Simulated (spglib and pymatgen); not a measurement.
# PrRhC2 in Amm2

Space group Amm2 (No. 38); a = 3.776 Å, b = 4.737 Å, c = 6.653 Å, α = β = γ = 90.00°

```tsv
atom	site	symmetry	x	y	z
Pr	2a	mm2	0.0000	0.0000	0.9916
Rh	2b	mm2	0.5000	0.5000	0.1144
C	4e	m..	0.5000	0.1425	0.3045
```

In the conventional cell, repeated periodically, the Pr atom at (0.0000, 0.0000, 0.9916) of the first cell is removed; no atom relaxes.

Give the symmetry of the changed crystal and its independent sites.

Orthorhombic, point group mm2 (order 4, from 4), Pearson symbol oP7. (No energy is implied.) Sites in one of the equivalent settings:

Space group Pmm2 (No. 25); a = 3.776 Å, b = 4.737 Å, c = 6.653 Å, α = β = γ = 90.00°

| atom | site | symmetry | x | y | z |
|---|---|---|---|---|---|
| Pr | 1b | mm2 | 0.0000 | 0.5000 | 0.4916 |
| Rh | 1d | mm2 | 0.5000 | 0.5000 | 0.1144 |
| C | 2h | m.. | 0.5000 | 0.3575 | 0.8045 |
| Rh | 1c | mm2 | 0.5000 | 0.0000 | 0.6144 |
| C | 2h | m.. | 0.5000 | 0.1425 | 0.3045 |

Structure: Materials Project mp-999287, relaxed with DFT. (spglib and pymatgen; tolerance 0.01 Å.)
